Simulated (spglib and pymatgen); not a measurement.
**Cs$_{3}$Ho$_{2}$Br$_{9}$: one structure**

Space group R-3c, hexagonal axes (No. 167); a = b = 13.668 Å, c = 19.619 Å, α = β = 90.00°, γ = 120.00°

```tsv
atom	site	symmetry	x	y	z
Cs	18e	.2	0.3385	0.3385	0.7500
Ho	12c	3.	0.0000	0.0000	0.1516
Br	18e	.2	0.1567	0.1567	0.2500
Br	36f	1	0.1771	0.0057	0.0881
```

Which lines does a powder of this crystal give with Cu Kα radiation (λ = 1.54184 Å)?

Simulated powder pattern, Cu Kα, λ = 1.54184 Å (kinematic, ideal powder, no thermal factors, no anomalous dispersion; the 30 strongest lines at most, above 1 %, up to 2θ = 90°):

| 2θ (°) | d (Å) | I/Imax (%) | hkl |
|---|---|---|---|
| 11.72 | 7.553 | 8.3 | (0 1 -1 2) |
| 12.95 | 6.834 | 22 | (1 1 -2 0) |
| 18.78 | 4.725 | 4.3 | (1 1 -2 3) |
| 19.59 | 4.531 | 11 | (1 0 -1 4) |
| 21.83 | 4.070 | 4.4 | (1 2 -3 2) |
| 22.53 | 3.946 | 23 | (3 0 -3 0) |
| 23.56 | 3.776 | 4.5 | (0 2 -2 4) |
| 26.98 | 3.305 | 5.2 | (2 1 -3 4) |
| 27.27 | 3.270 | 16 | (0006) |
| 29.49 | 3.028 | 100 | (2 2 -4 3) |
| 30.30 | 2.950 | 13 | (1 1 -2 6)+(1 2 -3 5) |
| 32.83 | 2.728 | 7.5 | (1 3 -4 4) |
| 34.73 | 2.583 | 5.2 | (4 1 -5 0) |
| 38.09 | 2.362 | 37 | (2 2 -4 6) |
| 39.56 | 2.278 | 5.3 | (3 3 -6 0) |
| 44.71 | 2.027 | 7.7 | (1 4 -5 6)+(4 1 -5 6) |
| 46.01 | 1.973 | 31 | (6 0 -6 0) |
| 49.60 | 1.838 | 22 | (2 2 -4 9) |
| 54.31 | 1.689 | 12 | (6 0 -6 6)+(0 6 -6 6) |
| 55.60 | 1.653 | 15 | (4 4 -8 3) |
| 56.09 | 1.640 | 4.9 | (5 2 -7 6)+(2 5 -7 6) |
| 56.27 | 1.635 | 4.3 | (0 0 0 12) |
| 61.21 | 1.514 | 8.8 | (4 4 -8 6)+(2 6 -8 5) |
| 69.96 | 1.345 | 7.4 | (4 4 -8 9) |
| 74.96 | 1.267 | 12 | (8 2 -10 3)+(2 8 -10 3) |
| 75.53 | 1.259 | 10 | (6 0 -6 12)+(0 6 -6 12) |
| 78.27 | 1.222 | 5.5 | (2 2 -4 15) |
| 79.85 | 1.201 | 7.8 | (8 2 -10 6)+(2 8 -10 6) |
| 85.20 | 1.139 | 4.9 | (6 6 -12 0) |
| 87.87 | 1.111 | 7.9 | (8 2 -10 9)+(2 8 -10 9) |

Structure: Materials Project mp-1192709, relaxed with DFT. Analysis: spglib and pymatgen, 0.01 Å.
